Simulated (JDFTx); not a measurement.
An input for JDFTx (a modified build) (Ba2Zn(001), CANDLE, water, 0.5 M NaCl; bohr, hartree) and the course of its log:

```
lattice \
  7.8440641707 0.0000000000 0.0000000000 \
  0.0000000000 7.8440641707 0.0000000000 \
  0.0000000000 0.0000000000 51.9674684272
coords-type Lattice
ion Ba 0.0000000000 0.0000000000 -0.2082551850 0
ion Ba 0.0000000000 0.0000000000 -0.0686946330 0
ion Ba 0.5000000000 0.5000000000 0.0686946330 0
ion Ba 0.5000000000 0.5000000000 0.2082551850 0
ion Zn 0.5000000000 0.5000000000 -0.1384749090 0
ion Zn 0.0000000000 0.0000000000 0.1384749090 0
ion-species pseudo/ba_pbe_v1.upf
ion-species pseudo/zn_pbe_v1.upf
elec-cutoff 20 100
elec-ex-corr gga-PBE
coulomb-interaction Slab 001
coulomb-truncation-embed 0 0 0
kpoint-folding 6 6 1
elec-smearing Fermi 0.01
elec-n-bands 53
target-mu -0.056594
electronic-scf nIterations 100 energyDiffThreshold 1e-07
fluid LinearPCM
pcm-variant CANDLE
fluid-solvent H2O
fluid-cation Na+ 0.5
fluid-anion Cl- 0.5
fluid-minimize nIterations 400 knormThreshold 1e-12
wavefunction read f0.wfns
elec-initial-eigenvals f0.eigenvals
elec-initial-fillings read f0.fillings
fluid-initial-state f0.fluidState
dump-name f0_u0.$VAR
dump End State Ecomponents EigStats BandEigs Forces ElecDensity IonicPositions Fillings Kpoints Dtot FluidDebug BoundCharge FluidDensity
```

```
[one cycle in 5 is shown, and the last three; fluid-solver lines are left out]
	FillingsUpdate:  mu: -0.056594000  nElectrons: 82.037113
SCF: Cycle:  0   G: -559.301600823220610   dG: +4.864e-01   |Residual|: 4.724e-02   |deigs|: 6.544e-09
	FillingsUpdate:  mu: -0.056594000  nElectrons: 80.775752
SCF: Cycle:  5   G: -559.737349470186587   dG: +1.862e-02   |Residual|: 1.553e-02   |deigs|: 9.053e-04
	FillingsUpdate:  mu: -0.056594000  nElectrons: 80.547609
SCF: Cycle: 10   G: -559.738349367379328   dG: -1.068e-03   |Residual|: 1.455e-02   |deigs|: 4.638e-05
	FillingsUpdate:  mu: -0.056594000  nElectrons: 80.297096
SCF: Cycle: 15   G: -559.773308030916269   dG: +1.131e-02   |Residual|: 8.624e-03   |deigs|: 1.060e-03
	FillingsUpdate:  mu: -0.056594000  nElectrons: 80.126441
SCF: Cycle: 20   G: -559.783156138036588   dG: +7.849e-04   |Residual|: 4.100e-03   |deigs|: 2.806e-04
	FillingsUpdate:  mu: -0.056594000  nElectrons: 79.077797
SCF: Cycle: 25   G: -559.703941426270717   dG: +7.272e-02   |Residual|: 1.413e-02   |deigs|: 2.975e-03
	FillingsUpdate:  mu: -0.056594000  nElectrons: 79.453627
SCF: Cycle: 30   G: -559.738415849845978   dG: +1.792e-02   |Residual|: 1.044e-02   |deigs|: 1.573e-03
	FillingsUpdate:  mu: -0.056594000  nElectrons: 80.383449
SCF: Cycle: 35   G: -559.737240447017712   dG: +6.698e-03   |Residual|: 1.470e-02   |deigs|: 6.191e-03
	FillingsUpdate:  mu: -0.056594000  nElectrons: 78.693369
SCF: Cycle: 40   G: -559.544098465613843   dG: -7.226e-02   |Residual|: 2.436e-02   |deigs|: 8.810e-04
	FillingsUpdate:  mu: -0.056594000  nElectrons: 76.098657
SCF: Cycle: 45   G: -557.057112264645411   dG: +1.748e+00   |Residual|: 8.683e-02   |deigs|: 8.921e-03
	FillingsUpdate:  mu: -0.056594000  nElectrons: 79.405906
SCF: Cycle: 50   G: -559.755261643739686   dG: -3.639e-04   |Residual|: 8.667e-03   |deigs|: 1.257e-03
	FillingsUpdate:  mu: -0.056594000  nElectrons: 78.275103
SCF: Cycle: 55   G: -558.724065396626429   dG: +5.529e-01   |Residual|: 4.726e-02   |deigs|: 3.179e-03
	FillingsUpdate:  mu: -0.056594000  nElectrons: 78.334723
SCF: Cycle: 60   G: -559.408299661925071   dG: +2.591e-01   |Residual|: 3.071e-02   |deigs|: 3.766e-03
	FillingsUpdate:  mu: -0.056594000  nElectrons: 79.479202
SCF: Cycle: 65   G: -559.768191041834712   dG: +1.763e-02   |Residual|: 6.510e-03   |deigs|: 1.718e-03
	FillingsUpdate:  mu: -0.056594000  nElectrons: 77.580617
SCF: Cycle: 70   G: -558.726655208836860   dG: +5.511e-01   |Residual|: 5.205e-02   |deigs|: 4.338e-03
	FillingsUpdate:  mu: -0.056594000  nElectrons: 78.616989
SCF: Cycle: 75   G: -559.204167993226861   dG: -1.878e-01   |Residual|: 3.544e-02   |deigs|: 1.547e-03
	FillingsUpdate:  mu: -0.056594000  nElectrons: 84.390250
SCF: Cycle: 80   G: -557.725867561875134   dG: -3.758e-02   |Residual|: 8.922e-02   |deigs|: 3.628e-02
	FillingsUpdate:  mu: -0.056594000  nElectrons: 77.602821
SCF: Cycle: 85   G: -558.228296007198423   dG: +2.631e-01   |Residual|: 5.959e-02   |deigs|: 2.062e-03
	FillingsUpdate:  mu: -0.056594000  nElectrons: 78.030630
SCF: Cycle: 90   G: -558.913902067082290   dG: +2.263e-02   |Residual|: 4.507e-02   |deigs|: 2.036e-04
	FillingsUpdate:  mu: -0.056594000  nElectrons: 79.340172
SCF: Cycle: 95   G: -559.589005815784844   dG: -6.563e-02   |Residual|: 2.145e-02   |deigs|: 8.874e-04
	FillingsUpdate:  mu: -0.056594000  nElectrons: 79.573175
SCF: Cycle: 97   G: -559.741277560447543   dG: -5.413e-02   |Residual|: 1.111e-02   |deigs|: 1.551e-03
	FillingsUpdate:  mu: -0.056594000  nElectrons: 81.979874
SCF: Cycle: 98   G: -559.453840950421409   dG: +2.874e-01   |Residual|: 3.983e-02   |deigs|: 1.232e-02
	FillingsUpdate:  mu: -0.056594000  nElectrons: 81.694989
SCF: Cycle: 99   G: -559.537139169094303   dG: -8.330e-02   |Residual|: 3.442e-02   |deigs|: 2.085e-03
SCF: None of the convergence criteria satisfied after 100 iterations.
IonicMinimize: Iter:   0  G: -559.537139169094303  |grad|_K:  0.000e+00
IonicMinimize: Converged (|grad|_K<1.000000e-04).
```

This run gave no converged result. The electronic loop ended without meeting its threshold, so the last energy, electron count and forces aren't results.
